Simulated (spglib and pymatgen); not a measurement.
**Tl3CrF6: a form to analyse**

```yaml
crystal:
  lattice:
    - [0.00000, 4.49006, 4.49006]
    - [4.49006, 0.00000, 4.49006]
    - [4.49006, 4.49006, 0.00000]
  atoms:
    - { symbol: Cr, position: [0.00000, 0.00000, 0.00000] }
    - { symbol: Tl, position: [0.25000, 0.25000, 0.25000] }
    - { symbol: Tl, position: [0.75000, 0.75000, 0.75000] }
    - { symbol: Tl, position: [0.50000, 0.50000, 0.50000] }
    - { symbol: F, position: [0.78721, 0.21279, 0.21279] }
    - { symbol: F, position: [0.21279, 0.78721, 0.78721] }
    - { symbol: F, position: [0.21279, 0.78721, 0.21279] }
    - { symbol: F, position: [0.78721, 0.21279, 0.78721] }
    - { symbol: F, position: [0.21279, 0.21279, 0.78721] }
    - { symbol: F, position: [0.78721, 0.78721, 0.21279] }
```

**Question.** Compute the reciprocal basis b1, b2, b3 (a_i·b_j = 2π δ_ij).

**Answer.** rows in 1/Å:
```
-0.6997   0.6997   0.6997
 0.6997  -0.6997   0.6997
 0.6997   0.6997  -0.6997
```

Zone volume 1.370 Å⁻³.

**Question.** Reduce the Γ-centred 10×10×10 Monkhorst–Pack mesh by symmetry and time reversal: how many points are left?

**Answer.** 47 of 1000.

**Question.** Give a standard band path and its points in this reciprocal basis.

**Answer.** This is not unique; one that fits is the path of Hinuma et al. (seekpath, lattice type cF2): Γ–X, X–U, K–Γ, Γ–L, L–W, W–X.

```
point      k1      k2      k3
-----  ------  ------  ------
Γ      0.0000  0.0000  0.0000
X      0.5000  0.0000  0.5000
U      0.6250  0.2500  0.6250
K      0.3750  0.3750  0.7500
L      0.5000  0.5000  0.5000
W      0.5000  0.2500  0.7500
```

Coordinates from mp-1205742 of the Materials Project (computed, not measured). Analysis: spglib and pymatgen, 0.01 Å.
